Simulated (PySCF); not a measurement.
Gas-phase reaction: 2 InH3 + 2 F → 2 InF + 3 H2

Computed with PySCF and rigid-rotor harmonic-oscillator thermochemistry at 1 bar. † marks an energy on the PBE0/def2-TZVP geometry and frequencies. Open shells (unrestricted): F (multiplicity 2, electronic degeneracy 6); the rest are closed-shell singlets. Spin-orbit splitting is ignored; it lowers the true energy and changes the entropy of F. B3LYP is the form with VWN-RPA correlation. In: scalar-relativistic def2 core potential, no spin-orbit coupling. InH3: computed as isolated molecules; such fragments, hydroxides, amides, oligomers or adducts are transient or little studied in the gas. The harmonic model lacks anharmonicity and excited electronic states, which grow with temperature; levels with a mode under 35 cm⁻¹ are left out.

ΔH° and ΔS° at 298 K: B3LYP/def2-TZVP† -1005 kJ, 85 J/K; HF/def2-TZVP† -671 kJ, 85 J/K; PBE/def2-TZVP† -1029 kJ, 85 J/K; PBE0/def2-SVP† -901 kJ, 85 J/K; r2SCAN/def2-TZVP† -968 kJ, 85 J/K.

Question: With the heat capacities included, give log10 K (1 bar) at 500, 600, 1000, 1400, 1600 K from B3LYP/def2-TZVP†, HF/def2-TZVP†, PBE/def2-TZVP†, PBE0/def2-SVP†, r2SCAN/def2-TZVP†.

Answer: 
| T (K) | B3LYP/def2-TZVP† | HF/def2-TZVP† | PBE/def2-TZVP† | PBE0/def2-SVP† | r2SCAN/def2-TZVP† |
|---|---|---|---|---|---|
| 500 | 109.5 | 74.6 | 112.1 | 98.7 | 105.7 |
| 600 | 92.0 | 63.0 | 94.2 | 83.0 | 88.9 |
| 1000 | 57.1 | 39.7 | 58.4 | 51.7 | 55.2 |
| 1400 | 42.0 | 29.5 | 42.9 | 38.1 | 40.6 |
| 1600 | 37.2 | 26.4 | 38.1 | 33.9 | 36.1 |
